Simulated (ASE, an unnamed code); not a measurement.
Ti, cell Ti64, first heated far above this temperature, then brought to it, below the measured melting point of 1941 K (tabulated, unchecked) (supercooled) [in the CHGNet run: it was liquid; mean temperature 1720 K (target 1750 K); density 4.13 g/cm³, volume +9 % from the start crystal's], 1750 K. 6 frames were taken from MD with ASE with the machine-learned potential CHGNet 0.3.0 and computed both with PBE in the unnamed code and with the machine-learned potential CHGNet 0.3.0.

```json
{
 "plane_wave_cutoff": "420 eV",
 "k-points": "one point, (1/4, 1/4, 1/4)",
 "Fermi-Dirac width": "0.151 eV",
 "spin": "not polarised; no spin-orbit coupling"
}
```

The cell was prepared with CHGNet: melt: 800 steps of 2.0 fs, 3299 K, NVT (Langevin); cool: 300 steps of 2.0 fs, 3299 to 2232 K, NVT (Langevin); cool: 400 steps of 3.0 fs, 2232 to 1750 K, Langevin with a Berendsen-type barostat every 10 steps; settle: 800 steps of 3.0 fs, 1750 K, Langevin with a Berendsen-type barostat every 10 steps; hold: 300 steps, 1750 K, NVT (Langevin) at the mean cell. On the run's last frame a denser k-mesh moved the forces by 0.020 eV/Å rms, the static pressure by 0.00 GPa and the free energy by 0 meV/atom, which is about how far such values are converged.

Task: How well does the machine-learned potential reproduce the DFT forces, energies and pressure here?

Result: 
```
Quantity                                        Value
--------------------------------------  -------------
rms force component in DFT                  0.93 eV/Å
rms force difference, CHGNet less DFT      0.355 eV/Å
relative force difference                        38 %
slope of CHGNet against DFT forces               0.70
rms difference of relative energies      7.5 meV/atom
spread of DFT energies over the frames  18.2 meV/atom
static pressure, CHGNet less DFT            +0.52 GPa
```
Forces are off by 38 % of their rms size. The potential was trained on another code's PBE and PBE+U relaxation paths of database crystals (MPtrj), so part of the difference is that of settings: a denser k-mesh moves the DFT forces of one frame by 0.020 eV/Å rms and its pressure by 0.00 GPa.
